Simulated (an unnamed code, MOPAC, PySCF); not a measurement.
Gas-phase reaction in SMILES: C[SiH2]N[SiH](C)C [(dimethylsilylamino)silylmethane] + 5 [H][H] (H2) → 3 C (CH4) + N (NH3) + 2 [SiH4] (SiH4)

Property: energy of full hydrogenation (enthalpy at 298 K), in kcal/mol. Set-up: dispersion terms only where a functional's name holds one; 6-31G* and kin with 6d, 5d where marked; non-relativistic; 6-311+G** with 5d, 6d on Na to Ar in the unnamed code; no spin-orbit coupling; frozen cores in correlated levels; LANL2DZ with its own core potentials from Na on. CBS(X,Y): correlation extrapolated as X^-3; Hartree-Fock from the larger set. The bracket is a focal-point correction in the basis named. First-principles rows: single points at B3LYP-D3(BJ) geometries (unnamed code), with unscaled harmonic terms from B3LYP/6-31G* (unnamed code) at its own minima. Semi-empirical rows: MOPAC heats of formation at their own minima for 298 K.

Coupled cluster (unnamed code) is a level with limits of its own, used here on species with T1 under 0.025 (0.045 for open shells) and stable references: RI-MP2/CBS(aug-cc-pV(T+d)Z,aug-cc-pV(Q+d)Z)+[CCSD(T)-MP2]/aug-cc-pV(T+d)Z.

Value to compare with, RI-MP2/CBS(aug-cc-pV(T+d)Z,aug-cc-pV(Q+d)Z)+[CCSD(T)-MP2]/aug-cc-pV(T+d)Z (unnamed code): 13.6 kcal/mol.

```json
[
 {"level": "MNDO", "program": "MOPAC", "energy of full hydrogenation (enthalpy at 298 K) (kcal/mol)": "40.5", "difference": "26.9"},
 {"level": "SVWN5/6-31G*", "program": "unnamed code", "energy of full hydrogenation (enthalpy at 298 K) (kcal/mol)": "9.4", "difference": "-4.2"},
 {"level": "PBE/6-311+G**", "program": "unnamed code", "energy of full hydrogenation (enthalpy at 298 K) (kcal/mol)": "-1.0", "difference": "-14.6"},
 {"level": "B3LYP/LANL2DZ", "program": "unnamed code", "energy of full hydrogenation (enthalpy at 298 K) (kcal/mol)": "-10.2", "difference": "-23.8"},
 {"level": "B3LYP/6-31G*", "program": "unnamed code", "energy of full hydrogenation (enthalpy at 298 K) (kcal/mol)": "-3.9", "difference": "-17.5"},
 {"level": "B3LYP/6-31G**", "program": "unnamed code", "energy of full hydrogenation (enthalpy at 298 K) (kcal/mol)": "-3.1", "difference": "-16.7"},
 {"level": "B3LYP/6-311+G**", "program": "unnamed code", "energy of full hydrogenation (enthalpy at 298 K) (kcal/mol)": "-6.9", "difference": "-20.5"},
 {"level": "M06-2X/6-311+G**", "program": "PySCF", "energy of full hydrogenation (enthalpy at 298 K) (kcal/mol)": "13.9", "difference": "0.3"},
 {"level": "MP2/3-21G", "program": "unnamed code", "energy of full hydrogenation (enthalpy at 298 K) (kcal/mol)": "32.7", "difference": "19.1"},
 {"level": "MP2/LANL2DZ", "program": "unnamed code", "energy of full hydrogenation (enthalpy at 298 K) (kcal/mol)": "13.9", "difference": "0.3"},
 {"level": "r2SCAN-D4/def2-TZVPD", "program": "unnamed code + dftd4", "energy of full hydrogenation (enthalpy at 298 K) (kcal/mol)": "14.7", "difference": "1.1"},
 {"level": "B3LYP/def2-TZVPD", "program": "unnamed code", "energy of full hydrogenation (enthalpy at 298 K) (kcal/mol)": "-1.0", "difference": "-14.6"}
]
```

Among the 10 habitual levels, MNDO lies farthest from RI-MP2/CBS(aug-cc-pV(T+d)Z,aug-cc-pV(Q+d)Z)+[CCSD(T)-MP2]/aug-cc-pV(T+d)Z (unnamed code) (26.9 kcal/mol); 4 of 10 lie above it, and their mean absolute difference is 14.4 kcal/mol, the median 17.1. One case shows no general order.

The levels are drawn from those run, B3LYP/6-31G* more often than the rest, none by its result; left out are runs that failed, that the program found above a lower state of the same kind, or whose <S^2> lies over 0.5 above the pure value.
